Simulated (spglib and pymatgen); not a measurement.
```cif
data_Nb6Sb2
_chemical_formula_sum 'Nb6 Sb2'
_space_group_name_H-M_alt 'Pm-3n'
_space_group_IT_number 223
_space_group_name_Hall '-P 4n 2 3'
_cell_length_a 5.30247
_cell_length_b 5.30247
_cell_length_c 5.30247
_cell_angle_alpha 90.000
_cell_angle_beta 90.000
_cell_angle_gamma 90.000
loop_
_atom_site_label
_atom_site_type_symbol
_atom_site_symmetry_multiplicity
_atom_site_Wyckoff_symbol
_atom_site_fract_x
_atom_site_fract_y
_atom_site_fract_z
_atom_site_occupancy
Nb1 Nb 6 c 0.00000 0.50000 0.25000 1
Sb1 Sb 2 a 0.00000 0.00000 0.00000 1
```

Task: List the strongest reflections for Cu Kα radiation (λ = 1.54184 Å).

Result: Simulated powder pattern, Cu Kα, λ = 1.54184 Å (kinematic, ideal powder, no thermal factors, no anomalous dispersion; the 30 strongest lines at most, above 1 %, up to 2θ = 90°):

```tsv
2θ (°)	d (Å)	I/Imax (%)	hkl
23.73	3.749	3.0	(110)
33.81	2.651	44	(200)
37.94	2.371	100	(210)
41.73	2.165	98	(211)
60.48	1.531	6.1	(222)
63.23	1.471	21	(320)
65.91	1.417	49	(321)
71.12	1.326	17	(400)
81.11	1.186	14	(420)
83.56	1.157	20	(421)
85.99	1.130	12	(332)
```

Structure: Materials Project mp-2053, relaxed with DFT. By spglib and pymatgen, symprec 0.01 Å.
